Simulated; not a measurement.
DFT, PBE, plane waves, the program's default PAW files: Sb, atoms displaced (from the phase in space group 140, mp-567144), 4 atoms. Basis and mesh were picked for this test and aren't claimed converged.

| Property | Value |
|---|---|
| cell | 6.05, 6.05, 6.05 Å; 96.4, 96.4, 140.9° |
| distance to the nearest atom | 3.00 to 3.03 Å |
| task | single point |
| k mesh | 6×6×4 |
| hamiltonian.xc | pbe |
| kind of files | paw |
| scf.occupations.method | fermi_dirac |
| scf.occupations.width | 0.05 eV |
| output.forces | true |
| binding of workers (--pin) | off |
| k-point pools (--kpoint-pools) | 1 |
| memory maximum (--max-ram) | 8GiB |
| accuracy | medium (default) |
| basis.precision | auto (default) |
| basis.xc_grid | 2 (default) |
| scf.eigensolver.kind | auto (default) |
| scf.mixing.algorithm | auto (default) |
| scf.mixing.preconditioner | auto (default) |
| scf.convergence.dr2_threshold | 1.31583e-07 (default) |
| scf.lower_state_search | light (default) |
| k-points after symmetry | 76 |
| bands at the start | 35 |
| electrons | 60 |
| plane waves at Γ | 2571 |
| cutoff (eV) | 420 |
| FFT grid | 45×45×45 |
| symmetry operations | 1 |

One run each. The counts of a restarted run leave out the earlier run.

All on 4 threads. Base settings, kept where nothing else is said: earlier_run = none (default) (scf.initial_density.chi_scale, scf.initial_density.normalization, checkpoint.read, checkpoint.density_extrapolation, kpoints.initial_grid not set). The settings tried:
- checkpoint.read = first.ck, earlier_run = first_atom_moved_ang=0 orbitals_saved=false scf.convergence.dr2_threshold=0.001
- checkpoint.read = first.ck, earlier_run = first_atom_moved_ang=0.1 orbitals_saved=false, checkpoint.density_extrapolation = none
- kpoints.initial_grid = auto
- checkpoint.read = first.ck, earlier_run = first_atom_moved_ang=0 orbitals_saved=true scf.convergence.dr2_threshold=0.001
- checkpoint.read = first.ck, earlier_run = first_atom_moved_ang=0 orbitals_saved=false hamiltonian.xc=lda
- checkpoint.read = first.ck, earlier_run = first_atom_moved_ang=0.1 orbitals_saved=false, checkpoint.density_extrapolation = follow_atoms
- scf.initial_density.chi_scale = 0.1
- checkpoint.read = first.ck, earlier_run = first_atom_moved_ang=0 orbitals_saved=false kpoints.mp_grid.grid=3×3×2
- checkpoint.read = first.ck, earlier_run = first_atom_moved_ang=0.3 orbitals_saved=false
- checkpoint.read = first.ck, earlier_run = first_atom_moved_ang=0.1 orbitals_saved=false
- checkpoint.read = first.ck, earlier_run = first_atom_moved_ang=0.03 orbitals_saved=false
- scf.initial_density.chi_scale = 0, scf.initial_density.normalization = cell
- checkpoint.read = first.ck, earlier_run = first_atom_moved_ang=0.03 orbitals_saved=true, checkpoint.density_extrapolation = none
- the base settings

Q: Predict which of these converge in the fewest SCF iterations (all cycles of the run, searches included).

A: Fewest SCF iterations (all cycles of the run, searches included), with those close behind: checkpoint.read = first.ck, earlier_run = first_atom_moved_ang=0 orbitals_saved=true scf.convergence.dr2_threshold=0.001 (2); checkpoint.read = first.ck, earlier_run = first_atom_moved_ang=0 orbitals_saved=false scf.convergence.dr2_threshold=0.001 (3); checkpoint.read = first.ck, earlier_run = first_atom_moved_ang=0.03 orbitals_saved=false (5); checkpoint.read = first.ck, earlier_run = first_atom_moved_ang=0.1 orbitals_saved=false (5); checkpoint.read = first.ck, earlier_run = first_atom_moved_ang=0.1 orbitals_saved=false, checkpoint.density_extrapolation = follow_atoms (5). Most among those that reach the base run's result: kpoints.initial_grid = auto (16). All converged.

```csv
setting,"SCF iterations (all cycles of the run, searches included)",applications of H to a band,end
"checkpoint.read = first.ck, earlier_run = first_atom_moved_ang=0 orbitals_saved=true scf.convergence.dr2_threshold=0.001",2,22584,converged
"checkpoint.read = first.ck, earlier_run = first_atom_moved_ang=0 orbitals_saved=false scf.convergence.dr2_threshold=0.001",3,42008,converged
"checkpoint.read = first.ck, earlier_run = first_atom_moved_ang=0.03 orbitals_saved=false",5,41287,converged
"checkpoint.read = first.ck, earlier_run = first_atom_moved_ang=0.1 orbitals_saved=false",5,44429,converged
"checkpoint.read = first.ck, earlier_run = first_atom_moved_ang=0.1 orbitals_saved=false, checkpoint.density_extrapolation = follow_atoms",5,44429,converged
the base settings,7,48122,converged
"checkpoint.read = first.ck, earlier_run = first_atom_moved_ang=0.3 orbitals_saved=false",7,51153,converged
"checkpoint.read = first.ck, earlier_run = first_atom_moved_ang=0 orbitals_saved=false hamiltonian.xc=lda",7,50483,converged
"checkpoint.read = first.ck, earlier_run = first_atom_moved_ang=0 orbitals_saved=false kpoints.mp_grid.grid=3×3×2",7,50251,converged
scf.initial_density.chi_scale = 0.1,8,52697,converged
"scf.initial_density.chi_scale = 0, scf.initial_density.normalization = cell",8,52697,converged
"checkpoint.read = first.ck, earlier_run = first_atom_moved_ang=0.03 orbitals_saved=true, checkpoint.density_extrapolation = none",9,71078,converged
"checkpoint.read = first.ck, earlier_run = first_atom_moved_ang=0.1 orbitals_saved=false, checkpoint.density_extrapolation = none",10,88256,converged
kpoints.initial_grid = auto,16,57183,converged
```

Keys are those of the program.
